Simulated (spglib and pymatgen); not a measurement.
```cif
data_As4Co4Sr2
_chemical_formula_sum 'Sr2 Co4 As4'
_space_group_name_H-M_alt 'I4/mmm'
_space_group_IT_number 139
_space_group_name_Hall '-I 4 2'
_cell_length_a 3.98151
_cell_length_b 3.98151
_cell_length_c 11.44873
_cell_angle_alpha 90.000
_cell_angle_beta 90.000
_cell_angle_gamma 90.000
loop_
_atom_site_label
_atom_site_type_symbol
_atom_site_symmetry_multiplicity
_atom_site_Wyckoff_symbol
_atom_site_fract_x
_atom_site_fract_y
_atom_site_fract_z
_atom_site_occupancy
Sr1 Sr 2 a 0.00000 0.00000 0.00000 1
Co1 Co 4 d 0.00000 0.50000 0.25000 1
As1 As 4 e 0.00000 0.00000 0.35135 1
```

Problem. Describe the stacking of atomic layers parallel to (001) and the surface mesh of an ideal cut.

Solution. Surface mesh 3.982 Å × 3.982 Å, angle 90.0°, area 15.85 Å². The stacking repeats (up to a lateral shift) every 5.724 Å. Layers (atoms within 0.1 Å grouped), per mesh:

```
layer  height (Å)  atoms  gap to next (Å)
-----  ----------  -----  ---------------
1            0.00     As             1.16
2            1.16    Co2             1.16
3            2.32     As             1.70
4            4.02     Sr             1.70
```

Coordinates from mp-571203 of the Materials Project (computed, not measured). By spglib and pymatgen, symprec 0.01 Å.
